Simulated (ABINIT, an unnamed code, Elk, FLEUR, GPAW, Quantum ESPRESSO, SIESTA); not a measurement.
**Code comparison for NaI (P1, 2 atoms in the cell)**

Self-consistent single point.

```xyz
2
Lattice="0.0000 3.2187 3.2187 3.2187 0.0000 3.2187 3.2187 3.2187 0.0000" Properties=species:S:1:pos:R:3 pbc="T T T"
Na    -0.0192    -0.0031     0.0083
I      3.2379     3.2218     3.2103
```

All programs got the same cell, k-point mesh and kind of occupations (in the unnamed code's words: kpoints.mp_grid.grid = 5 5 5; scf.occupations.method = fermi_dirac; scf.occupations.width = 0.02 eV); potentials, basis and cutoffs are each program's usual ones.

```csv
code,model,pressure (GPa),largest force (eV/Å),gap on the mesh (eV),k-points,cutoff
GPAW,"PBE, GPAW PAW datasets PBE (gpaw-data 1.0.1)",0.75,0.041,3.703,63,850 eV
unnamed code,"PBE, default PAW files",0.72,0.041,3.689,63,420 eV
ABINIT,"PBE, norm-conserving pseudopotentials (PseudoDojo nc-sr-05 PBE standard)",0.72,0.047,3.680,63,44 Ha
Elk,"PBE, all-electron FP-LAPW, Elk's shipped species files, default APW+lo basis",–,–,3.683,125,rgkmax 7
SIESTA,"GGA PBE, numerical atomic orbitals DZP, PseudoDojo PBE standard norm-conserving potentials (rewritten from UPF to PSML)",0.91,–,3.820,63,grid 300 Ry
Quantum ESPRESSO,"PBE, SSSP 1.1.2 efficiency (PBE) pseudopotentials",0.77,0.042,3.683,63,40 Ry
FLEUR,"PBE, all-electron FLAPW (FLEUR), scalar-relativistic valence",–,0.043,3.685,63,Kmax 4 1/bohr
```

A dash marks a value that a program does not give, or that is left out as unsure.

Gaps are read on the mesh.

The spread over the programs that give each value: pressure within 0.19 GPa; largest force within 0.006 eV/Å; gap on the mesh within 0.140 eV.

The starting cell comes from a database of computed structures (which also holds hypothetical and non-ambient phases and stackings), without a prior relaxation at this level. Its atoms were displaced at random from the sites of space group no. 225. On the unnamed code's run: Spin-orbit coupling is off.

**Question.** Why do the programs differ, and what cannot be compared?

**Answer.** Differences of this kind can come from the potentials, where these differ, and from what each basis and cutoff leave unconverged. The valence holds different numbers of electrons (GPAW 14, the unnamed code 26, ABINIT 16, SIESTA 16, Quantum ESPRESSO 16, FLEUR 32). The zero of total energies and Fermi levels follows the potentials and each program's conventions, so they are not compared here. SIESTA uses small atom-centred bases, whose incompleteness enters pressures, forces and empty levels differently from a plane-wave cutoff. Elk and FLEUR treat all electrons, but the usual bases taken here (sphere radii, linearisation, local orbitals, empty states) were not tested for convergence, so the values are no reference for the others. The unnamed code's pressure is given at a fixed set of plane waves, as the other plane-wave codes print theirs. The programs reduce the same mesh by symmetry to different extents, which changes the work and not the result. In the gap, SIESTA (by 0.134) lies more than 0.12 eV from the median of the plane-wave programs.

Left out of this page: CP2K (unsound by tests on forces, stress, charge or solver warnings).

Keys are those of the unnamed code.
